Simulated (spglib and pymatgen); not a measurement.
The cell below is in an arbitrary setting: basis, origin, orientation and order of atoms are not standard.

```
Dy2Zn17
1.0
   -8.85664     5.11338    -4.31448
    8.85664     0.00000     0.00000
    4.42832    -2.55669    -4.31448
Dy Zn
2 17
Direct
  0.96471   0.85346   0.03366
  0.63639   0.85346   0.37702
  0.00457   0.55748   0.00132
  0.65150   0.36561   0.89509
  0.94959   0.34130   0.51558
  0.13935   0.34130   0.40725
  0.59653   0.14944   0.40936
  0.30055   0.85346   0.20534
  0.59653   0.44542   0.40936
  0.65150   0.85346   0.89509
  0.46175   0.36561   0.00343
  0.40037   0.85346   0.90498
  0.20073   0.85346   0.50570
  0.80055   0.35346   0.70534
  0.00457   0.26150   0.00132
  0.30055   0.14944   0.70534
  0.94959   0.85346   0.51558
  0.30055   0.55748   0.70534
  0.30055   0.35346   0.20534
```

Task: Determine the space group and list the independent atoms.

Result: Trigonal, point group -3m, Pearson symbol hR19; the primitive cell holds 19 atoms. Sites, in one of the equivalent choices of origin:

Space group R-3m, hexagonal axes (No. 166); a = 8.8566 Å, b = 8.8566 Å, c = 12.9434 Å, α = 90.00°, β = 90.00°, γ = 120.00°

```csv
atom,site,symmetry,x,y,z
Dy,6c,3m,0.0000,0.0000,0.3358
Zn,18h,.m,0.0081,0.5041,0.1531
Zn,6c,3m,0.0000,0.0000,0.0998
Zn,9d,.2/m,0.5000,0.5000,0.5000
Zn,18f,.2,0.0000,0.2960,0.0000
```

Coordinates from mp-30964 of the Materials Project (computed, not measured). (spglib and pymatgen; tolerance 0.01 Å.)
